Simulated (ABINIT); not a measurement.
**Input and output of a self-consistent single point for As (R-3m, 2 atoms in the cell) (ABINIT)**

Method of the run: PBE, norm-conserving pseudopotentials (PseudoDojo nc-sr-05 PBE standard) (plane waves; ABINIT).

This input was run:

```
# As, PseudoDojo nc-sr-05 PBE standard
pp_dirpath "./"
pseudos "As.upf"
acell 4.1327324821 4.1327324821 4.1327324821 Angstrom
rprim
         0.8905400545   -0.4549048376   -0.0000000001
         0.8905400545    0.4549048376   -0.0000000001
         0.6581659911    0.0000000000    0.7528728500
natom 2
ntypat 1
znucl 33
typat 1 1
xred
         0.2270000000    0.2270000000    0.2270000000
         0.7730000000    0.7730000000    0.7730000000
ecut 42
occopt 3
tsmear 0.05 eV
nband 21
kptopt 1
ngkpt 7 7 7
nshiftk 1
shiftk 0 0 0
nstep 80
tolvrs 1.0e-10
prtwf 0
prtden 0
enunit 2
```

Output (repeated stretches shortened):

```
 Symmetries : space group R-3 m (#166); Bravais hR (rhombohedral)

 -outvars: echo values of preprocessed input variables --------
            acell      7.8097325716E+00  7.8097325716E+00  7.8097325716E+00 Bohr
             ecut      4.20000000E+01 Hartree
           enunit           2
              ixc     -101130
         kptrlatt        7    0    0      0    7    0      0    0    7
          kptrlen      4.97375918E+01
            natom           2
            nband          21
            ngfft          48      48      48
             nkpt          44
            nstep          80
             nsym          12
           ntypat           1
           occopt           3
            rprim      8.9054005450E-01 -4.5490483760E-01 -1.0000000000E-10
                       8.9054005450E-01  4.5490483760E-01 -1.0000000000E-10
                       6.5816599110E-01  0.0000000000E+00  7.5287285000E-01
          spgroup         166
           tolvrs      1.00000000E-10
           tsmear      1.83746627E-03 Hartree
            typat      1  1
             xred      2.2700000000E-01  2.2700000000E-01  2.2700000000E-01
                       7.7300000000E-01  7.7300000000E-01  7.7300000000E-01
            znucl       33.00000

== DATASET  1 ==================================================================

 Real(R)+Recip(G) space primitive vectors, cartesian coordinates (Bohr,Bohr^-1):
 R(1)=  6.9548797 -3.5526851 -0.0000000  G(1)=  0.0718920 -0.1407386 -0.0628484
 R(2)=  6.9548797  3.5526851 -0.0000000  G(2)=  0.0718920  0.1407386 -0.0628484
 R(3)=  5.1401004  0.0000000  5.8797356  G(3)=  0.0000000  0.0000000  0.1700757
 Unit cell volume ucvol=  2.9055887E+02 bohr^3
 Angles (23,13,12)=  5.41176230E+01  5.41176230E+01  5.41176230E+01 degrees

 getcut: wavevector=  0.0000  0.0000  0.0000  ngfft=  48  48  48
         ecut(hartree)=     42.000   => boxcut(ratio)=   2.10678

12 -101130 2 -1 1358                          pspcod,pspxc,lmax,lloc,mmax
     nproj     2     2     2

   1.73453673E+03                                ecore*ucvol(ha*bohr**3)

_setup2: Arith. and geom. avg. npw (full set) are    3777.490    3777.478

--- !BeginCycle
solver: {iscf: 7, nstep: 80, nline: 4, wfoptalg: 0, }
tolerances: {tolvrs: 1.00E-10, }
...

     iter   Etot(hartree)      deltaE(h)  residm     vres2
 ETOT  1  -210.85861818642    -2.109E+02 1.485E+00 9.659E+00
 ETOT  2  -212.13239364381    -1.274E+00 1.617E-01 1.138E+01
 ETOT  3  -212.13343280519    -1.039E-03 1.003E-02 1.977E+00
 ETOT  4  -212.13361659455    -1.838E-04 5.234E-03 3.912E-02
 ETOT  5  -212.13362050549    -3.911E-06 4.923E-03 5.295E-03
 ETOT  6  -212.13362102763    -5.221E-07 1.778E-03 1.475E-04
 ETOT  7  -212.13362103287    -5.248E-09 8.135E-04 1.954E-06
 ETOT  8  -212.13362103296    -8.185E-11 2.008E-04 2.117E-07
 ETOT  9  -212.13362103297    -1.575E-11 8.286E-05 3.635E-09
 ETOT 10  -212.13362103297     8.527E-14 6.323E-05 1.899E-11

 At SCF step   10       vres2   =  1.90E-11 < tolvrs=  1.00E-10 =>converged.

 Cartesian components of stress tensor (hartree/bohr^3)
  sigma(1 1)= -8.21741880E-05  sigma(3 2)=  0.00000000E+00
  sigma(2 2)= -1.25487394E-04  sigma(3 1)=  1.33686093E-05
  sigma(3 3)= -1.21361174E-04  sigma(2 1)=  0.00000000E+00

 ----iterations are completed or convergence reached----

 reduced coordinates (array xred) for    2 atoms
       0.227000000000      0.227000000000      0.227000000000
       0.773000000000      0.773000000000      0.773000000000
 cartesian forces (eV/Angstrom) at end:
    1      0.19878902608038     0.00000000000000     0.06135619546314
    2     -0.19878902608038    -0.00000000000000    -0.06135619546314
 frms,max,avg= 1.2011336E-01 1.9878903E-01   0.000E+00  0.000E+00  0.000E+00 e/A
 length scales=  7.809732571650  7.809732571650  7.809732571650 bohr
              =  4.132732482100  4.132732482100  4.132732482100 angstroms
 Fermi (or HOMO) energy (hartree) =   0.20784   Average Vxc (hartree)=  -0.39470
 Eigenvalues (hartree) for nkpt=  44  k points:
 kpt#   1, nband= 21, wtk=  0.00292, kpt=  0.0000  0.0000  0.0000 (reduced coord)
  -1.12979   -1.12979   -1.12831   -1.12831   -1.12691   -1.12576   -1.12576   -1.12508
  -1.12392   -1.12392   -0.34583   -0.00812    0.11269    0.13390    0.13390    0.27049
   0.31449    0.31449    0.45979    0.45979    0.47419
      occupation numbers for kpt#   1
   2.00000    2.00000    2.00000    2.00000    2.00000    2.00000    2.00000    2.00000
   2.00000    2.00000    2.00000    2.00000    2.00000    2.00000    2.00000    0.00000
   0.00000    0.00000    0.00000    0.00000    0.00000
 prteigrs : prtvol=0 or 1, do not print more k-points.

 Fermi (or HOMO) energy (eV) =   5.65575   Average Vxc (eV)= -10.74036
 Eigenvalues (   eV  ) for nkpt=  44  k points:
 kpt#   1, nband= 21, wtk=  0.00292, kpt=  0.0000  0.0000  0.0000 (reduced coord)
 -30.74303  -30.74303  -30.70295  -30.70295  -30.66476  -30.63336  -30.63336  -30.61492
 -30.58340  -30.58340   -9.41047   -0.22093    3.06632    3.64370    3.64370    7.36050
   8.55765    8.55765   12.51161   12.51161   12.90344
 prteigrs : prtvol=0 or 1, do not print more k-points.

--- !EnergyTerms
comment             : Components of total free energy in Hartree
kinetic             :  1.52442450593650E+02
hartree             :  5.99940045433260E+01
xc                  : -4.75106638510355E+01
Ewald energy        : -1.19819539988454E+02
psp_core            :  5.96965687480616E+00
local_psp           : -1.58549478783275E+02
non_local_psp       : -1.04659960422629E+02
internal            : -2.12133531033611E+02
'-kT*entropy'       : -8.99993606847030E-05
total_energy        : -2.12133621032972E+02
total_energy_eV     : -5.77244939153996E+03
band_energy         : -2.28553821043928E+01
...

-Cartesian components of stress tensor (GPa)         [Pressure=  3.2267E+00 GPa]
- sigma(1 1)= -2.41764767E+00  sigma(3 2)=  0.00000000E+00
- sigma(2 2)= -3.69196596E+00  sigma(3 1)=  3.93318000E-01
- sigma(3 3)= -3.57056841E+00  sigma(2 1)=  0.00000000E+00

 Calculation completed.
```

The run converged in 10 iterations.

The starting cell has typed, rounded lattice constants, without a prior relaxation at this level. With a pressure of about 3 GPa the cell is away from its equilibrium volume at this level.

Cost on one core of a shared machine: roughly 2 min.
